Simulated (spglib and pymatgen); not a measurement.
A powder of TmH3(CO2)3 is trigonal.

Simulated powder pattern, Co Kα, λ = 1.79026 Å (kinematic, ideal powder, no thermal factors, no anomalous dispersion; the 18 strongest lines at most, above 1 %, up to 2θ = 90°):

```json
[
 {"2θ (°)": "19.89", "I/Imax (%)": "100"},
 {"2θ (°)": "28.74", "I/Imax (%)": "32"},
 {"2θ (°)": "34.80", "I/Imax (%)": "13"},
 {"2θ (°)": "35.19", "I/Imax (%)": "30"},
 {"2θ (°)": "40.40", "I/Imax (%)": "30"},
 {"2θ (°)": "40.75", "I/Imax (%)": "38"},
 {"2θ (°)": "50.33", "I/Imax (%)": "25"},
 {"2θ (°)": "54.36", "I/Imax (%)": "13"},
 {"2θ (°)": "54.64", "I/Imax (%)": "11"},
 {"2θ (°)": "55.46", "I/Imax (%)": "14"},
 {"2θ (°)": "58.73", "I/Imax (%)": "18"},
 {"2θ (°)": "59.52", "I/Imax (%)": "6.5"},
 {"2θ (°)": "62.39", "I/Imax (%)": "8.3"},
 {"2θ (°)": "63.41", "I/Imax (%)": "7.6"},
 {"2θ (°)": "70.11", "I/Imax (%)": "10.0"},
 {"2θ (°)": "70.83", "I/Imax (%)": "7.1"},
 {"2θ (°)": "73.70", "I/Imax (%)": "6.5"},
 {"2θ (°)": "77.93", "I/Imax (%)": "9.0"}
]
```

**Question.** Index the lines and give the lattice centring and cell parameters.

**Answer.** Centring R, a = b = 10.3687 Å, c = 3.9386 Å, α = β = 90.00°, γ = 120.00°. Lines: 19.89° (1 1 -2 0), 28.74° (1 0 -1 1), 34.80° (3 0 -3 0), 35.19° (0 2 -2 1), 40.40° (2 2 -4 0), 40.75° (2 1 -3 1), 50.33° (1 3 -4 1), 54.36° (4 1 -5 0), 54.64° (4 0 -4 1), 55.46° (0 1 -1 2), 58.73° (3 2 -5 1), 59.52° (2 0 -2 2), 62.39° (3 3 -6 0), 63.41° (1 2 -3 2), 70.11° (2 4 -6 1), 70.83° (3 1 -4 2), 73.70° (5 1 -6 1), 77.93° (2 3 -5 2). The structure behind the pattern has space group R3m, hexagonal axes (No. 160); the lines alone need not fix it.

Coordinates from mp-642999 of the Materials Project (computed, not measured). Analysis: spglib and pymatgen, 0.01 Å.
